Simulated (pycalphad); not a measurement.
Source of the numbers: pycalphad with the COST 507 light-alloy database (1999); pressure 1 atm. The database dates from 1999; later assessments differ in places, in temperatures and in the compounds included. Phase fractions are per mole of atoms. Kinetics are ignored, which matters at the lower temperatures.

**Question.** Give the equilibrium state of Cu-43.6Al (at.%) at 857 °C.

**Answer.** bcc, fraction 0.627, with 41.2 Al at.%; liquid, fraction 0.373, with 47.6 Al at.%.

**Question.** Give the equilibrium state of Cu-43.6Al (at.%) at 257 °C.

**Answer.** 
```
T = 530.00 K, P = 101325 Pa, N = 1 mol of atoms
G = -38954 J/mol, H = -15139 J/mol, S = 44.93 J/(mol K)  (SER reference)
chemical potentials (J/mol): Cu -44420, Al -31883
phase             fraction      x(Cu)      x(Al)
ALCU_ZETA           0.7200     0.5500     0.4500
ALCU_DELTA          0.2800     0.6000     0.4000
```

Database names, with the compositions (at.%) that they take in these runs: ALCU_DELTA: Cu 60 Al 40; ALCU_ZETA: Cu 55 Al 45.
